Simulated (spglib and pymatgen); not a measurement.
Simulated powder pattern, Cu Kα1, λ = 1.54056 Å (kinematic, ideal powder, no thermal factors, no anomalous dispersion; the 14 strongest lines at most, above 1 %, up to 2θ = 90°):

| 2θ (°) | I/Imax (%) |
|---|---|
| 10.74 | 23 |
| 27.26 | 40 |
| 30.71 | 53 |
| 32.62 | 100 |
| 35.61 | 35 |
| 45.41 | 10 |
| 49.06 | 11 |
| 52.52 | 13 |
| 54.60 | 50 |
| 55.82 | 15 |
| 65.07 | 11 |
| 67.99 | 13 |
| 81.90 | 16 |
| 83.58 | 16 |

### Question
To which candidate does the pattern belong?
A. Mg3B2Rh5, P4/mbm (No. 127), a = b = 9.4216 Å, c = 2.9363 Å, α = β = γ = 90.00°
B. PrZnRh, Pnma (No. 62), a = 7.3133 Å, b = 4.0189 Å, c = 16.5112 Å, α = β = γ = 90.00°
C. Tb4MgRh, F-43m (No. 216), a = b = c = 13.7199 Å, α = β = γ = 90.00°
D. Pr4MgRh, F-43m (No. 216), a = b = c = 14.2502 Å, α = β = γ = 90.00°

### Answer
D, Pr4MgRh, F-43m (No. 216), a = b = c = 14.2502 Å, α = β = γ = 90.00°

Other candidates: PrZnRh, DFT-relaxed, Materials Project mp-607715; Tb4MgRh, DFT-relaxed, Materials Project mp-1208478; Mg3B2Rh5, DFT-relaxed, Materials Project mp-1210641.

Coordinates from mp-1209444 of the Materials Project (computed, not measured). Analysis: spglib and pymatgen, 0.01 Å.
